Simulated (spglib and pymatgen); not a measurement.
A powder of Tb3CuGeSe7 is hexagonal.

Simulated powder pattern, Cu Kα1, λ = 1.54056 Å (kinematic, ideal powder, no thermal factors, no anomalous dispersion; the 18 strongest lines at most, above 1 %, up to 2θ = 90°):

```csv
2θ (°),I/Imax (%)
17.55,20
19.74,19
22.47,21
24.58,62
29.24,28
30.08,50
30.92,59
33.28,47
34.54,100
35.52,59
35.99,60
38.99,41
39.66,54
45.86,34
47.02,28
48.72,27
49.11,20
65.33,25
```

Assign Miller indices and find the cell.

Centring P, a = b = 10.3799 Å, c = 6.1040 Å, α = β = 90.00°, γ = 120.00°. Lines: 17.55° (1 0 -1 1), 19.74° (2 0 -2 0), 22.47° (1 1 -2 1), 24.58° (2 0 -2 1), 29.24° (0002), 30.08° (1 2 -3 1)+(2 1 -3 1), 30.92° (1 0 -1 2), 33.28° (3 0 -3 1), 34.54° (2 2 -4 0), 35.52° (2 0 -2 2), 35.99° (1 3 -4 0)+(3 1 -4 0), 38.99° (3 1 -4 1)+(1 3 -4 1), 39.66° (1 2 -3 2)+(2 1 -3 2), 45.86° (2 2 -4 2), 47.02° (1 3 -4 2)+(3 1 -4 2), 48.72° (1 4 -5 1)+(4 1 -5 1), 49.11° (2 0 -2 3), 65.33° (5 1 -6 2)+(1 5 -6 2). The structure behind the pattern has space group P6₃ (No. 173); the lines alone need not fix it.

Coordinates from mp-567428 of the Materials Project (computed, not measured). By spglib and pymatgen, symprec 0.01 Å.
